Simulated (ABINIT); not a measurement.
**A self-consistent single point of MgO (P1, 2 atoms in the cell) with ABINIT**

Level of theory: PBE, norm-conserving pseudopotentials (PseudoDojo nc-sr-05 PBE standard) (plane waves; ABINIT).

Input:

```
# MgO, PseudoDojo nc-sr-05 PBE standard
pp_dirpath "./"
pseudos "Mg.upf, O.upf"
acell 2.9656058403 2.9656058403 2.9656058403 Angstrom
rprim
         0.0000000000    0.7071067812    0.7071067812
         0.7071067812    0.0000000000    0.7071067812
         0.7071067812    0.7071067812    0.0000000000
natom 2
ntypat 2
znucl 12 8
typat 1 2
xcart
         2.0952469080    0.0181956690    2.0849820930
         2.0987530920    2.0788043310    2.1090179070
      Angstrom
ecut 42
occopt 1
nband 12
kptopt 1
ngkpt 11 11 11
nshiftk 1
shiftk 0 0 0
nstep 50
tolvrs 1.0e-12
diemac 4
prtwf 0
prtden 0
prtvol 1
enunit 1
```

Output, abridged:

```
 Symmetries : space group P1 (#  1); Bravais aP (primitive triclinic)

 -outvars: echo values of preprocessed input variables --------
            acell      5.6041828563E+00  5.6041828563E+00  5.6041828563E+00 Bohr
           diemac      4.00000000E+00
             ecut      4.20000000E+01 Hartree
           enunit           1
              ixc     -101130
         kptrlatt       11    0    0      0   11    0      0    0   11
          kptrlen      6.16460114E+01
            natom           2
            nband          12
            ngfft          36      36      36
             nkpt         666
            nstep          50
             nsym           1
           ntypat           2
            rprim      0.0000000000E+00  7.0710678120E-01  7.0710678120E-01
                       7.0710678120E-01  0.0000000000E+00  7.0710678120E-01
                       7.0710678120E-01  7.0710678120E-01  0.0000000000E+00
          spgroup           1
           tolvrs      1.00000000E-12
            typat      1  2
             xred      1.8910000000E-03  9.9237799998E-01  6.7859999999E-03
                       4.9810899999E-01  5.0762199999E-01  4.9321399999E-01
            znucl       12.00000    8.00000

== DATASET  1 ==================================================================

 Real(R)+Recip(G) space primitive vectors, cartesian coordinates (Bohr,Bohr^-1):
 R(1)=  0.0000000  3.9627557  3.9627557  G(1)= -0.1261748  0.1261748  0.1261748
 R(2)=  3.9627557  0.0000000  3.9627557  G(2)=  0.1261748 -0.1261748  0.1261748
 R(3)=  3.9627557  3.9627557  0.0000000  G(3)=  0.1261748  0.1261748 -0.1261748
 Unit cell volume ucvol=  1.2445774E+02 bohr^3
 Angles (23,13,12)=  6.00000000E+01  6.00000000E+01  6.00000000E+01 degrees

 getcut: wavevector=  0.0000  0.0000  0.0000  ngfft=  36  36  36
         ecut(hartree)=     42.000   => boxcut(ratio)=   2.20191

12 -101130 1 -1 1510                          pspcod,pspxc,lmax,lloc,mmax
     nproj     2     2     0

12 -101130 2 -1 936                           pspcod,pspxc,lmax,lloc,mmax
     nproj     2     2     1

   2.46782587E+02                                ecore*ucvol(ha*bohr**3)

 newkpt: prtvol=0 or 1, do not print more k-points.
_setup2: Arith. and geom. avg. npw (full set) are    1617.811    1617.797

--- !BeginCycle
solver: {iscf: 7, nstep: 50, nline: 4, wfoptalg: 0, }
tolerances: {tolvrs: 1.00E-12, }
...

     iter   Etot(hartree)      deltaE(h)  residm     vres2
 ETOT  1  -75.935049941502    -7.594E+01 1.270E-01 5.394E+02
 ETOT  2  -75.906695434970     2.835E-02 3.694E-02 7.007E+02
 ETOT  3  -76.049610489798    -1.429E-01 1.120E-02 5.098E+00
 ETOT  4  -76.050613062447    -1.003E-03 3.021E-03 1.933E-02
 ETOT  5  -76.050613291137    -2.287E-07 7.753E-04 1.514E-03
 ETOT  6  -76.050613628344    -3.372E-07 1.104E-03 3.005E-05
 ETOT  7  -76.050613630788    -2.444E-09 1.834E-04 2.063E-06
 ETOT  8  -76.050613631017    -2.287E-10 2.537E-04 1.341E-07
 ETOT  9  -76.050613631042    -2.561E-11 3.217E-05 1.596E-10
 ETOT 10  -76.050613631042    -1.421E-14 7.707E-05 9.349E-12
 ETOT 11  -76.050613631042     1.563E-13 9.530E-06 1.988E-13

 At SCF step   11       vres2   =  1.99E-13 < tolvrs=  1.00E-12 =>converged.

 Cartesian components of stress tensor (hartree/bohr^3)
  sigma(1 1)= -2.26643316E-04  sigma(3 2)= -2.03210443E-06
  sigma(2 2)= -2.43582641E-04  sigma(3 1)=  1.92981887E-07
  sigma(3 3)= -2.33928220E-04  sigma(2 1)= -2.94616940E-07

 ----iterations are completed or convergence reached----

 reduced coordinates (array xred) for    2 atoms
       0.001891000000      0.992377999980      0.006786000000
       0.498108999990      0.507621999990      0.493213999990
 cartesian forces (eV/Angstrom) at end:
    1      0.02049062477037    -0.21590606249841     0.14133331388856
    2     -0.02049062477037     0.21590606249841    -0.14133331388856
 frms,max,avg= 1.4945501E-01 2.1590606E-01   2.246E-04 -2.441E-03  1.521E-03 e/A
 length scales=  5.604182856253  5.604182856253  5.604182856253 bohr
              =  2.965605840300  2.965605840300  2.965605840300 angstroms
 Fermi (or HOMO) energy (eV) =   4.83946   Average Vxc (eV)= -11.46686
 Eigenvalues (   eV  ) for nkpt= 666  k points:
 kpt#   1, nband= 12, wtk=  0.00075, kpt=  0.0000  0.0000  0.0000 (reduced coord)
 -67.46813  -34.22223  -34.22200  -34.22164  -12.41256    4.83618    4.83890    4.83946
   9.73337   20.87620   20.88362   20.88759
 prteigrs : prtvol=0 or 1, do not print more k-points.

--- !EnergyTerms
comment             : Components of total free energy in Hartree
kinetic             :  4.53516333621145E+01
hartree             :  2.06625586536799E+01
xc                  : -1.22551445170152E+01
Ewald energy        : -4.75805124830644E+01
psp_core            :  1.98286259093507E+00
local_psp           : -6.34946214092182E+01
non_local_psp       : -2.07173898284740E+01
total_energy        : -7.60506136310422E+01
total_energy_eV     : -2.06944244030284E+03
band_energy         : -1.26999096653969E+01
...

-Cartesian components of stress tensor (GPa)         [Pressure=  6.9056E+00 GPa]
- sigma(1 1)= -6.66807545E+00  sigma(3 2)= -5.97865664E-02
- sigma(2 2)= -7.16644753E+00  sigma(3 1)=  5.67772220E-03
- sigma(3 3)= -6.88240468E+00  sigma(2 1)= -8.66792818E-03

 Calculation completed.
```

The run converged in 11 iterations.

The starting cell comes from a database of computed structures (which also holds hypothetical and non-ambient phases and stackings), without a prior relaxation at this level. Its atoms were displaced at random from the sites of space group no. 225. With a pressure of about 7 GPa the cell is away from its equilibrium volume at this level.

Cost on one core of a shared machine: roughly 8 min.
